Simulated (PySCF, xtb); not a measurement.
ClHOS₂W, SMILES [O]=[W](=[S])([SH])[Cl], multiplicity 1. One conformer was computed; it need not be the lowest.

Harmonic wavenumbers (cm⁻¹) from GFN2-xTB run with xtb at its own minimum, in rising order: 97, 117, 128, 158, 191, 209, 312, 359, 499, 515, 864, 2330.

What does PySCF 2.14.0 with B3LYP-D3(BJ)/def2-SVP give at its own minimum? (The exact figures need the calculation; the answer reports its results.)

114, 136, 144, 193, 256, 307, 391, 404, 546, 629, 1018, 2653. Paired by order, the mean absolute difference is 84 cm⁻¹ and the zero-point energies are 8.3 and 9.7 kcal/mol.
